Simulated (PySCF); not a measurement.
Gas-phase reaction: 3 CHCl₂ + 2 C₃H₆ (propylene) → 6 CHCl + 3 CH₃

Method: PySCF energies plus ideal-gas RRHO corrections (1 bar). † marks an energy on the PBE0/def2-TZVP geometry and frequencies; other levels use their own. MP2 and CCSD(T) freeze the core. 6-31G* has spherical d functions here. Open shells (unrestricted): CHCl₂ (multiplicity 2), CH₃ (multiplicity 2); the rest are closed-shell singlets. B3LYP is the form with VWN-RPA correlation. CHCl₂: computed as isolated molecules; such fragments, hydroxides, amides, oligomers or adducts are transient or little studied in the gas. MP2 isn't extrapolated to the basis-set limit; its ΔH°(298 K) is 2236.2 kJ in def2-SVP and 2170.3 kJ in def2-TZVPP. CCSD(T) isn't extrapolated to the basis-set limit; its ΔH°(298 K) is 2076.3 kJ in def2-SVP and 2010.7 kJ in def2-TZVPP. The harmonic model lacks anharmonicity and excited electronic states, which grow with temperature; levels with a mode under 35 cm⁻¹ are left out. Internal rotation in C₃H₆ (propylene) is treated as a harmonic vibration of one conformer, which makes the entropy rough. Warning, large T1 diagnostic: CHCl (CCSD(T)/def2-SVP†, CCSD(T)/def2-TZVPP†).

| level | ΔE electronic, kJ | ΔH°(298 K), kJ | ΔS°(298 K), J/K | ΔG°(600 K), kJ |
|---|---|---|---|---|
| B3LYP/6-31G* | 2210 | 2108 | 626 | 1727 |
| B3LYP/def2-TZVP† | 2118 | 2019 | 618 | 1644 |
| CCSD(T)/def2-SVP† | 2175 | 2076 | 618 | 1701 |
| CCSD(T)/def2-TZVPP† | 2110 | 2011 | 618 | 1636 |
| MP2/def2-SVP† | 2335 | 2236 | 618 | 1861 |
| PBE/def2-TZVP† | 2215 | 2116 | 618 | 1742 |
| PBE0/def2-QZVP† | 2250 | 2151 | 618 | 1776 |
| PBE0/def2-SVP† | 2348 | 2249 | 618 | 1874 |
ΔH° is lowest at CCSD(T)/def2-TZVPP† and highest at PBE0/def2-SVP†. No reference value is set beside these.
